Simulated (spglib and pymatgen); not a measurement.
ReH$_{8}$(Br$_{3}$N)$_{2}$: one structure

A powder of ReH8(Br3N)2 is cubic.

Simulated powder pattern, Cu Kα1, λ = 1.54056 Å (kinematic, ideal powder, no thermal factors, no anomalous dispersion; the 18 strongest lines at most, above 1 %, up to 2θ = 90°):

```json
[
 {"2θ (°)": "14.66", "I/Imax (%)": "87"},
 {"2θ (°)": "16.95", "I/Imax (%)": "100"},
 {"2θ (°)": "28.29", "I/Imax (%)": "39"},
 {"2θ (°)": "29.58", "I/Imax (%)": "43"},
 {"2θ (°)": "34.28", "I/Imax (%)": "93"},
 {"2θ (°)": "37.47", "I/Imax (%)": "11"},
 {"2θ (°)": "38.48", "I/Imax (%)": "56"},
 {"2θ (°)": "45.02", "I/Imax (%)": "24"},
 {"2θ (°)": "49.27", "I/Imax (%)": "64"},
 {"2θ (°)": "51.69", "I/Imax (%)": "23"},
 {"2θ (°)": "52.48", "I/Imax (%)": "30"},
 {"2θ (°)": "58.52", "I/Imax (%)": "15"},
 {"2θ (°)": "61.39", "I/Imax (%)": "22"},
 {"2θ (°)": "63.50", "I/Imax (%)": "13"},
 {"2θ (°)": "64.19", "I/Imax (%)": "14"},
 {"2θ (°)": "74.83", "I/Imax (%)": "17"},
 {"2θ (°)": "82.45", "I/Imax (%)": "28"},
 {"2θ (°)": "84.96", "I/Imax (%)": "12"}
]
```

Task: What lattice and cell parameters give these lines?

Result: With 1/d² = (h² + k² + l²)/a², the values of sin²θ stand in the ratios 3 : 4 : 11 : 12 : 16 : 19 : 20 : 27 : 32 : 35 : 36 : 44 : 48 : 51 : 52 : 68 : 80 : 84. Centring F, a = b = c = 10.4540 Å, α = β = γ = 90.00°. Lines: 14.66° (111), 16.95° (200), 28.29° (311), 29.58° (222), 34.28° (400), 37.47° (331), 38.48° (420), 45.02° (511)+(333), 49.27° (440), 51.69° (531), 52.48° (442)+(600), 58.52° (622), 61.39° (444), 63.50° (551)+(711), 64.19° (640), 74.83° (644)+(820), 82.45° (840), 84.96° (842). The structure behind the pattern has space group Fm-3m (No. 225); the lines alone need not fix it.

The structure is the DFT-relaxed one (GGA, GGA+U or r2SCAN) of Materials Project entry mp-505791. Worked out with spglib and pymatgen to 0.01 Å.
